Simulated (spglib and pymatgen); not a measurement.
# CoSiNi in Pnma

Space group Pnma (No. 62); a = 4.999 Å, b = 3.696 Å, c = 7.061 Å, α = β = γ = 90.00°

```
atom  site  symmetry       x       y       z
----  ----  --------  ------  ------  ------
Co      4c       .m.  0.0375  0.2500  0.2898
Si      4c       .m.  0.2075  0.2500  0.6094
Ni      4c       .m.  0.1707  0.2500  0.9353
```

Q: Do the factor-group analysis of the Γ-point phonons.

A: Point group mmm, 12 atoms in the primitive cell, 36 modes. Γ = 6Ag + 3B1g + 6B2g + 3B3g + 3Au + 6B1u + 3B2u + 6B3u. Acoustic: B1u + B2u + B3u. IR active: 5B1u + 2B2u + 5B3u. Raman active: 6Ag + 3B1g + 6B2g + 3B3g. Silent: 3Au. (Labels as in phonopy's character tables, standard setting.)

Q: Which tensor components does the point group allow?

A: 
```
Property                                                                               Result
------------------------  -------------------------------------------------------------------
Point group                                                                               mmm
Centre of inversion                                                                       yes
Chiral (Sohncke) group                                                                     no
Spontaneous polarisation                                                            forbidden
Dielectric tensor                                       3 independent; non-zero ε11, ε22, ε33
Piezoelectric tensor                                                                 all zero
Elastic tensor            9 independent; non-zero C11, C12, C13, C22, C23, C33, C44, C55, C66
```

(Cartesian frame: a along x, b in the xy plane; Voigt indices.)

The structure is the DFT-relaxed one (GGA, GGA+U or r2SCAN) of Materials Project entry mp-1102115. (spglib and pymatgen; tolerance 0.01 Å.)
